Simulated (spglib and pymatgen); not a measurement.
Space group Pnma (No. 62); a = 6.090 Å, b = 17.373 Å, c = 6.314 Å, α = β = γ = 90.00°

| atom | site | symmetry | x | y | z |
|---|---|---|---|---|---|
| Ba | 8d | 1 | 0.0033 | 0.1108 | 0.4849 |
| Tl | 4a | -1 | 0.0000 | 0.0000 | 0.0000 |
| Tl | 4c | .m. | 0.0227 | 0.2500 | 0.9480 |
| O | 4c | .m. | 0.1151 | 0.7500 | 0.3795 |
| O | 8d | 1 | 0.4640 | 0.1379 | 0.4363 |
| O | 8d | 1 | 0.2405 | 0.0118 | 0.7693 |

Task: Generate every atomic position in the conventional cell.

Result: 36 atoms, in fractional coordinates:

```tsv
atom	x	y	z
Ba	0.0033	0.1108	0.4849
Ba	0.0033	0.3892	0.4849
Ba	0.4967	0.6108	0.9849
Ba	0.4967	0.8892	0.9849
Ba	0.5033	0.1108	0.0151
Ba	0.5033	0.3892	0.0151
Ba	0.9967	0.6108	0.5151
Ba	0.9967	0.8892	0.5151
Tl	0.0000	0.0000	0.0000
Tl	0.0000	0.5000	0.0000
Tl	0.5000	0.0000	0.5000
Tl	0.5000	0.5000	0.5000
Tl	0.0227	0.2500	0.9480
Tl	0.4773	0.7500	0.4480
Tl	0.5227	0.2500	0.5520
Tl	0.9773	0.7500	0.0520
O	0.1151	0.7500	0.3795
O	0.3849	0.2500	0.8795
O	0.6151	0.7500	0.1205
O	0.8849	0.2500	0.6205
O	0.0360	0.6379	0.9363
O	0.0360	0.8621	0.9363
O	0.4640	0.1379	0.4363
O	0.4640	0.3621	0.4363
O	0.5360	0.6379	0.5637
O	0.5360	0.8621	0.5637
O	0.9640	0.1379	0.0637
O	0.9640	0.3621	0.0637
O	0.2405	0.0118	0.7693
O	0.2405	0.4882	0.7693
O	0.2595	0.5118	0.2693
O	0.2595	0.9882	0.2693
O	0.7405	0.0118	0.7307
O	0.7405	0.4882	0.7307
O	0.7595	0.5118	0.2307
O	0.7595	0.9882	0.2307
```

Structure: Materials Project mp-18327, relaxed with DFT. Worked out with spglib and pymatgen to 0.01 Å.
